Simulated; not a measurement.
A self-consistent single point of CdS (F-43m, 2 atoms in the cell) with the unnamed code.

Method: PBE0, PAW files made with PBE (plane waves; the unnamed code).

```yaml
crystal:
  lattice:
    - [0.00000, 2.90587, 2.90587]
    - [2.90587, 0.00000, 2.90587]
    - [2.90587, 2.90587, 0.00000]
  atoms:
    - { symbol: Cd, position: [0.00000, 0.00000, 0.00000] }
    - { symbol: S, position: [0.25000, 0.25000, 0.25000] }
```

Reference input (self-consistent single point, DFT, HSE06, plane waves, PAW files made with PBE): basis.ecutwfc = 420 eV; kpoints.mp_grid.grid = 6 6 6; hamiltonian.xc = hse06; hamiltonian.pseudopotentials = {kind: paw} (an earlier, softer set of the program's PAW files); scf.occupations.method = fixed. This run's input differs from it in these lines:

Input for the unnamed code:
```diff
@@ -14,3 +14,3 @@
 hamiltonian:
-  xc: hse06
+  xc: pbe0
   pseudopotentials: { paw: { folder: ./paw }, kind: paw }
```

Log, with long lists cut:

```
   [... inner SCF lines left out ...]
SCF 1 stopped early in 4 iterations: F = -9157.864408 eV  dr2 = 6.84e-5
Functional: x = 0.75 pbe(κ = 0.804, μ = 0.2195149727645171) + 0.25 exact, c = pbe(β = 0.06672455060314922)
Exchange kernel: α = 0.2500, full range, Wigner–Seitz truncation, v(0) = 16728.4175 eV·Å³, q-mesh 6×6×6, nearest image of the exchange supercell L = 24.66 Å, …
SCF 2 stopped early in 6 iterations: F = -9161.788995 eV  dr2 = 2.05e-6
hybrid outer 1: dexx = +1.124e-2 eV, tail = 3.34e-5 eV
Exchange kernel: α = 0.2500, full range, Wigner–Seitz truncation, v(0) = 16728.4175 eV·Å³, q-mesh 6×6×6, nearest image of the exchange supercell L = 24.66 Å, …
SCF 3 converged in 4 iterations: F = -9161.789122 eV  dr2 = 2.01e-9
hybrid outer 2: dexx = +4.384e-7 eV, tail = 3.47e-8 eV, Δε = 4.02e-3 eV (about 1.60e-4 eV left of the loop's levels)
hybrid SCF converged: 2 outer / 10 inner (+4 warm-up), last move |dexx| = 4.38e-7 eV, tail = 3.47e-8 eV
Stability not checked (fock_operator)
Free energy (F): -9161.789122 eV
Frozen-core exchange: fock
Internal energy: -9161.789122 eV  (E = F + TS)
E sigma→0 (E₀):  -9161.789122 eV
Fermi energy:    6.058296 eV
--- Forces (eV/Å), atoms counted from 1 ---
  atom   1  Cd     0.00000000    -0.00000000     0.00000000
  atom   2  S     -0.00000000     0.00000000    -0.00000000
--- Stress (GPa, compression-positive) ---
        2.333977      -0.000000      -0.000000
        0.000000       2.333977       0.000000
       -0.000000       0.000000       2.333977
  P = ⅓ Tr σ = 2.3340 GPa (23.340 kbar)
  The stress holds the Pulay correction. Without it, at fixed plane waves, as pw.x and ABINIT print it: P = 2.2203 GPa
```

The run converged, with 14 iterations in all over 3 SCF loops. Against the reference run the pressure goes from 2.48 to 2.33 GPa and the gap on the mesh goes from 2.189 to 2.835 eV.

The starting cell comes from a database of computed structures (which also holds hypothetical and non-ambient phases and stackings), without a prior relaxation at this level. Its lattice was rescaled by a random factor within 2.5 % of one. The unnamed code's pressure includes its estimate of the finite-basis (Pulay) stress.

Cost on one core of a shared machine: roughly 30 s.
